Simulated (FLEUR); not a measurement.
# YbRh: parallel and opposed starts, part 3 of 3

Aim: find out whether YbRh carries moments, and which collinear order costs least.

FLEUR MaX-R8.1; PBE with U = 6.7 eV, J = 0.7 eV on Yb f; all-electron FLAPW, Dirac cores, scalar-relativistic bands.

So far, largest spin moment in the muffin-tin sphere (μB): step 2 (start 1: ferro +) 0.438; step 3 (start 2: antiferro q=(1/2,1/2,1/2) +-) 0.443; step 4 (run 3 (antiferro q=(0,1/2,1/2) +-)) 0.444.

## (6) The states side by side

Free energies are divided by the number of seeded atoms, so that cells of unlike size compare. Wavevectors q in the names are fractions of the primitive cell's reciprocal vectors.

Orders:

| start | final state | typed order kept | energy over the lowest (meV a seeded atom) | largest sphere moment (μB) | net moment (μB a primitive cell) | mesh matched | CPU time (s) |
| --- | --- | --- | --- | --- | --- | --- | --- |
| ferro + | ferromagnetic | yes | 0 | 0.4378 | 0.459 | yes | 113.5 |
| antiferro q=(1/2,1/2,1/2) +- | antiferromagnetic | yes | 13.1 | 0.4428 | 0 | yes | 513.3 |
| antiferro q=(0,1/2,1/2) +- | antiferromagnetic | yes | 8.455 | 0.4441 | 0 | yes | 596.1 |

## (7) Spin–orbit coupling, moments along [001]

Spin–orbit coupling ties the spins to the lattice and lets orbital moments form.

A new self-consistent run of the start ferro +, with the moments along z. Here n_mmp_mat seeds f states of whole m by Hund's three rules. The k list default-1 (kpts.xml, not shown) is a Γ-centred 8×8×8 mesh.

inp.xml

```
<?xml version="1.0" encoding="UTF-8" standalone="no"?>
<fleurInput fleurInputVersion="0.39">
   <comment>
      YbRh
   </comment>
   <calculationSetup>
      <cutoffs Kmax="3.6" Gmax="10.8" GmaxXC="10.8" numbands="79"/>
      <scfLoop itmax="130" minDistance="0.0001" maxIterBroyd="15" imix="Anderson" alpha="0.05" precondParam="0.0" spinf="2.0" sdNocoIR="T"/>
      <coreElectrons ctail="T" frcor="F" kcrel="0" coretail_lmax="0"/>
      <xcFunctional name="pbe" relativisticCorrections="F"/>
      <magnetism jspins="2"/>
      <soc l_soc="T" theta="0.0" phi="0.0" spav="F"/>
      <expertModes spex="0" secvar="F"/>
      <geometryOptimization l_f="F" forcealpha="1.0" forcemix="BFGS" epsdisp="0.00001" epsforce="0.00001"/>
      <ldaU l_linMix="F" mixParam="0.05" spinf="1.0"/>
   </calculationSetup>
   <cell>
      <bzIntegration valenceElectrons="39.0" mode="hist" fermiSmearingEnergy="0.00183747">
         <kPointListSelection listName="default-1"/>
         <xi:include xmlns:xi="http://www.w3.org/2001/XInclude" href="kpts.xml"> </xi:include>
      </bzIntegration>
      <xi:include xmlns:xi="http://www.w3.org/2001/XInclude" href="sym.xml"> </xi:include>
      <bulkLattice scale="1.0">
         <bravaisMatrix>
            <row-1>    6.2753155871699482     0.0000000000000000     0.0000000000000000</row-1>
            <row-2>    0.0000000000000000     6.2753155871699482     0.0000000000000000</row-2>
            <row-3>    0.0000000000000000     0.0000000000000000     6.2753155871699482</row-3>
         </bravaisMatrix>
      </bulkLattice>
   </cell>
   <atomSpecies>
      <species name="Ytterbium 1.001" element="Yb" atomicNumber="70">
         <mtSphere radius="2.65" gridPoints="877" logIncrement="0.015"/>
         <atomicCutoffs lmax="10" lnonsphr="8"/>
         <electronConfig flipSpins="F">
            <coreConfig>(1s1/2) (2s1/2) (2p1/2) (2p3/2) (3s1/2) (3p1/2) (3p3/2) (4s1/2) (3d3/2) (3d5/2) (4p1/2) (4p3/2) (4d3/2) (4d5/2)</coreConfig>
            <valenceConfig>(5s1/2) (5p1/2) (5p3/2) (6s1/2) (4f5/2) (4f7/2)</valenceConfig>
         </electronConfig>
         <energyParameters s="6" p="6" d="5" f="4"/>
         <ldaU l="3" U="6.7" J="0.7" l_amf="F"/>
         <lo type="SCLO" l="0" n="5" eDeriv="0"/>
         <lo type="SCLO" l="1" n="5" eDeriv="0"/>
      </species>
      <species name="Rhodium (Rh)" element="Rh" atomicNumber="45">
         <mtSphere radius="2.65" gridPoints="877" logIncrement="0.015"/>
         <atomicCutoffs lmax="10" lnonsphr="8"/>
         <electronConfig flipSpins="F">
            <coreConfig>(1s1/2) (2s1/2) (2p1/2) (2p3/2) (3s1/2) (3p1/2) (3p3/2) (4s1/2) (3d3/2) (3d5/2)</coreConfig>
            <valenceConfig>(4p1/2) (4p3/2) (5s1/2) (4d3/2) (4d5/2)</valenceConfig>
            <stateOccupation state="(5s1/2)" spinUp="0.500000" spinDown="0.500000"/>
            <stateOccupation state="(4d3/2)" spinUp="1.600000" spinDown="1.600000"/>
            <stateOccupation state="(4d5/2)" spinUp="2.400000" spinDown="2.400000"/>
         </electronConfig>
         <energyParameters s="5" p="5" d="4" f="4"/>
         <lo type="SCLO" l="1" n="4" eDeriv="0"/>
      </species>
   </atomSpecies>
   <atomGroups>
      <atomGroup species="Ytterbium 1.001">
         <relPos label="                   1">1.000/2.000 1.000/2.000 1.000/2.000</relPos>
         <force calculate="T" relaxXYZ="TTT"/>
      </atomGroup>
      <atomGroup species="Rhodium (Rh)">
         <relPos label="                   2">.0000000000 .0000000000 .0000000000</relPos>
         <force calculate="T" relaxXYZ="TTT"/>
      </atomGroup>
   </atomGroups>
   <output dos="F" band="F" slice="F">
      <bandDOS minEnergy="-.5*Htr" maxEnergy="0.5*Htr" sigma="0.015" storeEVData="T"/>
      <plotting iplot="0" polar="F">
         <plot TwoD="T" vec1="  1.0  0.0  0.0" vec2="  0.0  1.0  0.0" vec3="  0.0  0.0  1.0" zero="  0.0  0.0  0.0" file="plot"/>
      </plotting>
      <moessbauerParams electricFieldGradient="F" isomerShift="F" coreHyperfine="F" valenceHyperfine="F"/>
   </output>
</fleurInput>
```

crystal.txt

```
YbRh
&input film=F cartesian=F /
3.32075400000  0.00000000000  0.00000000000
0.00000000000  3.32075400000  0.00000000000
0.00000000000  0.00000000000  3.32075400000
1.8897261246
1.0 1.0 1.0

2
70 0.50000000000  0.50000000000  0.50000000000 : 1.001
45 0.00000000000  0.00000000000  0.00000000000

&soc 0.0000000 0.0000000 /
&kpt div1=8 div2=8 div3=8 gamma=T /
```

On the command line:

```bash
> OMP_NUM_THREADS=1 inpgen -f crystal.txt > inpgen.log  # inp.xml is then edited as shown
> OMP_NUM_THREADS=1 mpirun -n 4 fleur_MPI > fleur.log
```

Output:

```text
[banner, memory and clock lines left out]
Welcome to FLEUR        (www.flapw.de)
      MaX-Release 8.1          (www.max-centre.eu)

 ========== k-point set info ==========
 Selected k-point list: default-1
 k-point list type: mesh
 0 x 0 x 0
 Number of k points: 92

 [... set-up left out ...]
 Iteration:     1   Distance:      62.89316068 me/bohr^3
 Iteration:     2   Distance:      40.86972175 me/bohr^3
 Iteration:     3   Distance:      38.68029439 me/bohr^3
 Iteration:     4   Distance:      54.96700741 me/bohr^3
 Iteration:     5   Distance:      43.53330519 me/bohr^3
 Iteration:     6   Distance:      34.80119278 me/bohr^3
 Iteration:     7   Distance:      31.07750241 me/bohr^3
 Iteration:     8   Distance:      17.55214000 me/bohr^3
 Iteration:     9   Distance:      18.84413566 me/bohr^3
 Iteration:    10   Distance:       6.40552747 me/bohr^3
[... 64 iterations left out ...]
 Iteration:    75   Distance:       0.00501555 me/bohr^3
 Iteration:    76   Distance:       0.00345535 me/bohr^3
 Iteration:    77   Distance:       0.00197793 me/bohr^3
 Iteration:    78   Distance:       0.00286674 me/bohr^3
 Iteration:    79   Distance:       0.00116091 me/bohr^3
 Iteration:    80   Distance:       0.00239405 me/bohr^3
 Iteration:    81   Distance:       0.00119429 me/bohr^3
 Iteration:    82   Distance:       0.00077460 me/bohr^3
 Iteration:    83   Distance:       0.00015642 me/bohr^3
 Iteration:    84   Distance:       0.00006365 me/bohr^3

 ********************************************************************
 Run finished successfully
 Stop message:
   all done
 ********************************************************************

--- out.xml (last complete iteration) ---
<iteration numberForCurrentRun="   84" overallNumber="   84">
         [... left out ...]
         <bandgap value="0.0013307348" units="eV"/>
         <sumValenceSingleParticleEnergies value="-6.7333516247" units="Htr"/>
         <FermiEnergy value="0.3808256418" units="Htr"/>
         [... left out ...]
         <magneticMomentsInMTSpheres units="muBohr">
            <globalMagMoment atomType="1" vec="0.00000   0.00000   0.45981"/>
            <globalMagMoment atomType="2" vec="0.00000   0.00000   0.01279"/>
         </magneticMomentsInMTSpheres>
         <orbitalMomentsInMTSpheres units="muBohr">
            <globalMagMoment atomType="1" vec="0.00000   0.00000   0.92922"/>
            <globalMagMoment atomType="2" vec="0.00000   0.00000   0.00237"/>
         </orbitalMomentsInMTSpheres>
         [... left out ...]
         <totalEnergy value="   -18861.2252673229" units="Htr">
            <sumOfEigenvalues value="   -11452.0937364469">
               <coreElectrons value="-11445.3603848222"/>
               <valenceElectrons value="-6.7333516247"/>
            </sumOfEigenvalues>
         [... left out ...]
            <freeEnergy value="-18861.2264119699"/>
            <extrapolationTo0K value="-18861.2258396464"/>
         </totalEnergy>
         [... left out ...]
         <ldaUDensityMatrixConvergence>
            <distance spin="1" distance="0.000000"/>
            <distance spin="2" distance="0.000002"/>
         </ldaUDensityMatrixConvergence>
         <densityConvergence units="me/bohr^3">
            <chargeDensity spin="1" distance="0.0000055101"/>
            <chargeDensity spin="2" distance="0.0000613906"/>
            <overallChargeDensity distance="0.0000595559"/>
            <spinDensity distance="0.0000636508"/>
         </densityConvergence>
      </iteration>
```

Run time: 5 min. Hardware: 4 MPI ranks of Intel Xeon Platinum 8488C (Sapphire Rapids), shared host; peak memory 0.41 GiB.

This step gave:

| Property | Result |
| --- | --- |
| free energy | -513240.1170 eV |
| program's band gap on this mesh (in a metal only a level spacing) | 0.001331 eV |
| magnetization | 0.4621 μB |
| final state | ferromagnetic |
| largest moment | 0.4598 μB |
| orbital moment along the spin | 0.9292 μB |

Orbital moment in the sphere, along the spin axis by atom:

| atom | orbital moment in the sphere, along the spin axis (μB) |
| --- | --- |
| Yb1 | 0.929 |
| Rh2 | 0.002 |

## (8) Outcome

- lowest state found: ferromagnetic (typed ferro +)
- largest site spin moment: 0.438 μB
- next finished state: antiferromagnetic, 8.46 meV a seeded atom higher
- orbital moment on the atom of largest spin, along its spin (spin–orbit run): 0.929 μB
- spin plus orbital moment: Yb 1.39 μB

**Reading.** The lowest state found is ferromagnetic, reached from the start ferro +, with moments up to 0.438 μB. The next finished state costs 8.5 meV a seeded atom. The orbital moment is parallel to the spin, as Hund's third rule has it for a shell over half filled. The f shell was seeded by Hund's rules, so the run need not end in the lowest state; crystal-field states that mix several m can carry less. Only 3 starts were tried; other patterns of signs, canted and longer-period orders were not. Open f shells have many stationary orbital fillings, so the state need not be the lowest, and spin-only moments miss the orbital part.

[Logs and program files are shortened in this print: banners, set-up blocks, solver, clock and traceback lines can be left out without a mark of their own.]

[Logs are printed without paths, hosts, clocks, repeated set-up lines and the standing remarks that a program may print on its own settings, such as how far it seeks lower states.]

[Hosts, paths, dates, database ids (printed as entryN), source tags and the programs' standing remarks are cut or masked in the printed files.]

[Where a cell is said to come from a database of computed structures, the database is the Materials Project.]
